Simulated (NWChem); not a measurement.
Two isomers of CH$_{4}$F$_{2}$GeO, each optimised at PBE0/def2-SVP with NWChem. Flexible species stand in one conformer each, which need not be the lowest. 

A: [CH3][Ge]([OH])([F])[F]
B: [F][GeH]([O]C)[F]

Question: Which is lower in energy, by how much, and how do their other properties compare?

Answer: A is lower by 22.4 kcal/mol in electronic energy; with zero-point energies, B − A = 22.4 kcal/mol.
|  | A | B |
|---|---|---|
| highest occupied level (eV) | -9.52 | -8.71 |
| orbital gap (eV) | 9.90 | 8.99 |
| dipole (D) | 1.92 | 1.41 |
| highest harmonic frequency (cm⁻¹) | 3901 | 3158 |
| zero-point energy (kcal/mol) | 34.6 | 34.7 |
